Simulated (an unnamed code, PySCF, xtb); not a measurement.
Homolysis of single bonds, series Al SiH3-H. All species are isolated molecules in the gas phase. Strings in code marks are SMILES.

Quantity: homolytic bond dissociation enthalpy at 298 K (no spin–orbit term), in kJ/mol. Enthalpy corrections at 298 K come from GFN2-xTB frequencies (xtb).

Level 1: frozen-core CCSD(T)/cc-pVTZ // PBE0-D4/def2-TZVP (unnamed code)
Level 2: PBE0-D4/def2-TZVP (PySCF)
Level 3: frozen-core MP2/cc-pVTZ // PBE0-D4/def2-TZVP (unnamed code)
Level 4: HF/cc-pVTZ // PBE0-D4/def2-TZVP (unnamed code)

| species | level 1 | level 2 | level 3 | level 4 |
|---|---|---|---|---|
| Al–Si bond of `[AlH2][SiH3]`, giving `[AlH2]` and `[SiH3]` | 286.2 | 283.6 | 281.2 | 202.5 |
| Si–Al bond of `[SiH3][Al]([SiH3])[SiH3]`, giving `[SiH3]` and `[SiH3][Al][SiH3]` | 277.5 | 274.6 | 276.1 | 193.4 |
